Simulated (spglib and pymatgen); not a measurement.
```
TbGa2Pd
1.0
    2.21189    -5.06320     0.00000
    2.21189     5.06320     0.00000
    0.00000     0.00000     6.55914
Tb Ga Pd
2 4 2
Cartesian
  2.21189   4.15962   1.63979
  2.21189  -4.15962   4.91936
  2.21189   1.28858   0.36082
  2.21189  -1.28858   6.19832
  2.21189  -1.28858   3.64039
  2.21189   1.28858   2.91875
  2.21189  -3.03377   1.63979
  2.21189   3.03377   4.91936
```

Problem. Give the reciprocal lattice vectors (with 2π) and the volume of the Brillouin zone.

Solution. rows in 1/Å:
```
 1.4203  -0.6205   0.0000
 1.4203   0.6205   0.0000
 0.0000   0.0000   0.9579
```

Zone volume 1.688 Å⁻³.

Problem. Reduce the Γ-centred 6×6×4 Monkhorst–Pack mesh by symmetry and time reversal: how many points are left?

Solution. 39 of 144.

The structure is the DFT-relaxed one (GGA, GGA+U or r2SCAN) of Materials Project entry mp-972423. (spglib and pymatgen; tolerance 0.01 Å.)
